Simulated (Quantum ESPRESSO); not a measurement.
Habitual settings against a tight run: MgF₂ (P1, 6 atoms in the cell)

Self-consistent single point.

```
CELL_PARAMETERS angstrom
      4.64398     0.00000     0.00000
      0.00000     4.73495     0.00000
      0.00000     0.00000     3.09233
ATOMIC_POSITIONS crystal
  Mg 0.49960 0.49827 0.50026
  Mg 0.99670 0.00788 0.01373
  F  0.78457 0.17548 0.49752
  F  0.21443 0.82140 0.50054
  F  0.29114 0.31225 0.99212
  F  0.71356 0.68472 0.99582
```

Method: PBEsol, SSSP 1.1.2 efficiency (PBE) pseudopotentials (plane waves; Quantum ESPRESSO).

Base settings: ecutwfc = 40 Ry; ecutrho = 320 Ry; occupations = fixed; input_dft = pbesol; potentials = {Mg: Mg.pbe-n-kjpaw_psl.0.3.0.UPF, F: f_pbe_v1.4.uspp.F.UPF}; K_POINTS = automatic 5 5 8 1 1 1; nbnd = 22; conv_thr = 1e-11 Ry.

Tight run (finer mesh or higher cutoff; not a proven limit): ecutwfc: 40 Ry → 56 Ry; ecutrho: 320 Ry → 448 Ry; conv_thr: 1e-11 Ry → 7.3e-11 Ry; K_POINTS: automatic 5 5 8 1 1 1 → automatic 7 7 11 1 1 1. It gave top of the valence band (on the code's own zero) 0.57 eV; gap on the k-point mesh 6.80 eV; pressure -2.98 GPa; largest force (vector length) 0.598 eV/Å.

Quick runs, as changes from the base:
- A: the base itself
- B: K_POINTS: automatic 5 5 8 1 1 1 → automatic 4 4 4 1 1 1
- C: ecutwfc: 40 Ry → 32 Ry; ecutrho: 320 Ry → 256 Ry; K_POINTS: automatic 5 5 8 1 1 1 → automatic 6 6 6 1 1 1
- D: ecutwfc: 40 Ry → 32 Ry; ecutrho: 320 Ry → 256 Ry; K_POINTS: automatic 5 5 8 1 1 1 → automatic 2 2 2 1 1 1
- E: ecutwfc: 40 Ry → 24 Ry; ecutrho: 320 Ry → 120 Ry; nbnd: 22 → 30; input_dft: pbesol → default; pseudopotentials: {Mg: Mg.pbe-n-kjpaw_psl.0.3.0.UPF, F: f_pbe_v1.4.uspp.F.UPF} → {Mg: mg_lda_v1.4.uspp.F.UPF, F: f_lda_v1.4.uspp.F.UPF}; K_POINTS: automatic 5 5 8 1 1 1 → automatic 1 1 1 1 1 1 [LDA (PZ)]
- F: ecutwfc: 40 Ry → 28 Ry; ecutrho: 320 Ry → 224 Ry; occupations: fixed → smearing; nbnd: 22 → default; K_POINTS: automatic 5 5 8 1 1 1 → automatic 8 8 8 1 1 1; smearing: default → gaussian; degauss: default → 0.0147 Ry

Dashes: time of B, D, E, under 30 s; energy of E, another energy zero.

Gaps are read on each run's own mesh, which may miss the band edges.

† marks runs with another functional, U, potentials or spin treatment: their distance from the tight run is not a convergence error alone.

The count of work is k-points × plane waves × bands × iterations; it is no time. Core times come from one kind of shared machine and are given to one figure; runs under 30 s give none.

The starting cell comes from a database of computed structures (which also holds hypothetical and non-ambient phases and stackings), without a prior relaxation at this level. Its atoms were displaced at random from the sites of space group no. 58. In the base run, with a pressure of about -3 GPa the cell is away from its equilibrium volume at this level. The shifted mesh does not hold Γ, so a gap read on it misses any band edge there.

| run | energy less tight (meV/atom) | pressure less tight (GPa) | largest miss in a force vector (eV/Å) | gap on the mesh less tight (eV) | count of work / tight | core time / tight (rough) |
|---|---|---|---|---|---|---|
| A | 2.4 | -0.44 | 0.001 | 0.198 | 0.25 | 0.2 |
| B | 2.3 | -0.44 | 0.001 | 0.699 | 0.079 | – |
| C | 75.9 | -8.14 | 0.005 | 0.211 | 0.19 | 0.2 |
| D | 59.2 | -8.59 | 0.014 | 2.699 | 0.0070 | – |
| E† | – | -115.35 | 0.380 | 5.919 | 0.0014 | – |
| F | 285.6 | -23.75 | 0.024 | 0.050 | 0.34 | 0.3 |

Among the runs at the tight run's level, the energy misses run from 2.3 to 285.6 meV/atom.

Left out of this page: 1 run of the series outside the window shown, repeating another row's setting, or not comparable.
